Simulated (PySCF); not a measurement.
Gas-phase reaction: 4 GaH + 4 C4H10 (n-butane) ⇌ 4 Ga(CH3)3 + C4H8 (trans-2-butene)

Method: PySCF energies plus ideal-gas RRHO corrections (1 bar). † marks an energy on the PBE0/def2-TZVP geometry and frequencies; other levels use their own. MP2 freezes the core. 6-31G* has spherical d functions here. All species are closed-shell singlets. B3LYP is the form with VWN-RPA correlation. Ga: all electrons, no relativistic terms. GaH: computed as isolated molecules; such fragments, hydroxides, amides, oligomers or adducts are transient or little studied in the gas. MP2 isn't extrapolated to the basis-set limit.

ωB97M-V/def2-TZVP† gives ΔH°(298 K) = -413 kJ.

Task: What do B3LYP/def2-TZVP†, HF/6-31G*, MP2/def2-SVP† give?

Result: B3LYP/def2-TZVP†: -351 kJ; HF/6-31G*: -230 kJ; MP2/def2-SVP†: -416 kJ. For scale, ΔH°(298 K) is -413 kJ at this level, -441 kJ at ωB97X-V/def2-TZVP†, and runs from -572 to -230 kJ over the 17 levels computed.
